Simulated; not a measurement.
C$_{2}$H$_{4}$I, charge +1, singlet, geometry from GFN2-xTB (a state made from the parent by changing its charge) (core potentials on I). Base run: SVWN5/def2-SVP.

Geometry (Å):
```xyz
7

C     -2.4290     0.2487     0.3876
C     -1.1499     0.8395     0.1822
I      0.5848    -0.1682    -0.0931
H     -2.8725     0.6506     1.3152
H     -3.1396     0.6477    -0.3571
H     -2.4469    -0.8398     0.3923
H     -1.0634     1.9251     0.1666
```
Charge +1, spin multiplicity 1.
All else is at the program's defaults.
Base energy -374.76157 Eh.

Each row names what was changed in the base input (with any setting that the change needs).

| change | ΔE vs base (mEh) | outcome |
|---|---|---|
| base | 0.000 | converged |
| lower_state_search = off | 0.000 | converged |
| nuclear_model = gaussian | 0.006 | converged |
| final_grid = 4, 8, 17 | ___ | converged |
| fitting.mean_field = cc-pVTZ-JKFIT | - | input refused |
| final_grid = 10, 20, 41 | 0.000 | converged |
| fitting.mean_field = def2-universal-JKFIT | -0.044 | converged |
| lower_state_search = light | 0.000 | converged |
| point_charge = charge:-1.0 position_ang:-5.2952, -1.0736, -3.6413 | -89.840 | converged |
| point_charge = charge:1.0 position_ang:1.5225, -2.9257, -2.4719 | 108.0 | converged |
| final_grid = 6, 12, 29 | 0.002 | converged |

Task: Some entries are withheld; supply them.

Result: 
- final_grid = 4, 8, 17, ΔE vs base (mEh): 0.143

- fitting.mean_field = cc-pVTZ-JKFIT: ended with `Error: cc-pvtz-jkfit.bse: the basis set cc-pVTZ-JKFIT has no functions for I`
